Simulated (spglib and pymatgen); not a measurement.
Space group Fm-3m (No. 225); a = 9.252 Å, b = 9.252 Å, c = 9.252 Å, α = 90.00°, β = 90.00°, γ = 90.00°

```tsv
atom	site	symmetry	x	y	z
Cs	8c	-43m	0.2500	0.2500	0.2500
Cs	4b	m-3m	0.5000	0.5000	0.5000
Co	4a	m-3m	0.0000	0.0000	0.0000
F	24e	4m.m	0.0000	0.0000	0.2000
```

Question: Treat the ions as point charges Cs +1, Co +3, F -1: what are the Madelung potentials and the lattice sum per formula unit?

Answer: Ewald energy -96.05 eV per Cs3CoF6 (-9268 kJ/mol). Potentials: Cs (8c) -8.18 V, Cs (4b) -9.37 V, Co (4a) -32.48 V, F (24e) 11.49 V (zero of potential: the cell average). This is the point-charge term alone, without repulsion, polarisation or covalency.

The structure is the DFT-relaxed one (GGA, GGA+U or r2SCAN) of Materials Project entry mp-1206497. By spglib and pymatgen, symprec 0.01 Å.
